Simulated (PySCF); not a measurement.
Gas-phase reaction: 2 AlHCl₂ + 4 HCl → Al₂H₆ + 4 Cl₂

Method: PySCF energies plus ideal-gas RRHO corrections (1 bar). † marks an energy on the PBE0/def2-TZVP geometry and frequencies; other levels use their own. MP2 and CCSD(T) freeze the core. 6-31G* has spherical d functions here. All species are closed-shell singlets. B3LYP is the form with VWN-RPA correlation. AlHCl₂, Al₂H₆: computed as isolated molecules; such fragments, hydroxides, amides, oligomers or adducts are transient or little studied in the gas. MP2 isn't extrapolated to the basis-set limit; its ΔH°(298 K) is 1344.2 kJ in def2-SVP and 1279.2 kJ in def2-TZVPP. CCSD(T) isn't extrapolated to the basis-set limit; its ΔH°(298 K) is 1278.3 kJ in def2-SVP and 1224.2 kJ in def2-TZVPP. The harmonic model lacks anharmonicity and excited electronic states, which grow with temperature; levels with a mode under 35 cm⁻¹ are left out.

ΔH° and ΔS° at 298 K: B3LYP/6-31G* 1169 kJ, -155 J/K; CCSD(T)/def2-SVP† 1278 kJ, -158 J/K; M06-2X/def2-TZVP† 1191 kJ, -158 J/K; MP2/def2-SVP† 1344 kJ, -158 J/K.

With the heat capacities included, give log10 K (1 bar) at 800, 1000, 1400, 1800, 2000 K from B3LYP/6-31G*, CCSD(T)/def2-SVP†, M06-2X/def2-TZVP†, MP2/def2-SVP†.


```tsv
T (K)	B3LYP/6-31G*	CCSD(T)/def2-SVP†	M06-2X/def2-TZVP†	MP2/def2-SVP†
800	-84.5	-91.8	-86.2	-96.1
1000	-69.2	-75.1	-70.6	-78.5
1400	-51.6	-55.9	-52.7	-58.4
1800	-41.8	-45.1	-42.6	-47.1
2000	-38.3	-41.4	-39.1	-43.1
```
